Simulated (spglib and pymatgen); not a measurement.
YGa in Cmcm

Space group Cmcm (No. 63); a = 4.333 Å, b = 10.850 Å, c = 4.065 Å, α = β = γ = 90.00°

| atom | site | symmetry | x | y | z |
|---|---|---|---|---|---|
| Y | 4c | m2m | 0.0000 | 0.1391 | 0.7500 |
| Ga | 4c | m2m | 0.0000 | 0.5742 | 0.2500 |

### Question
List all atoms of the conventional cell.

### Answer
8 atoms, in fractional coordinates:

```tsv
atom	x	y	z
Y	0.0000	0.1391	0.7500
Y	0.0000	0.8609	0.2500
Y	0.5000	0.3609	0.2500
Y	0.5000	0.6391	0.7500
Ga	0.0000	0.4258	0.7500
Ga	0.0000	0.5742	0.2500
Ga	0.5000	0.0742	0.2500
Ga	0.5000	0.9258	0.7500
```

Coordinates from mp-11420 of the Materials Project (computed, not measured). By spglib and pymatgen, symprec 0.01 Å.
